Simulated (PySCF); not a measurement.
Gas-phase reaction: 2 HBO2 ⇌ B2O2 + 2 H + 2 O

Method: PySCF energies plus ideal-gas RRHO corrections (1 bar). Table values come from the NASA 1993 polynomials. † marks an energy on the PBE0/def2-TZVP geometry and frequencies. Open shells (unrestricted): H (multiplicity 2), O (multiplicity 3); the rest are closed-shell singlets. Spin-orbit splitting is ignored; it lowers the true energy and changes the entropy of O. For this reaction the table lies outside the span of B3LYP, CCSD(T), M06-2X, MP2, PBE0, r2SCAN, ωB97M-V, ωB97X-V in their largest bases here; which side is off was not settled. The table's entry may be an old estimate for HBO2, B2O2 (not checked at source).

r2SCAN/def2-TZVP† gives ΔH°(298 K) = 1562.3 kJ.

### Question
What does PBE/def2-TZVP† give, and where does the table lie?

### Answer
PBE/def2-TZVP†: 1592.4 kJ. Table: 1599.6 kJ.
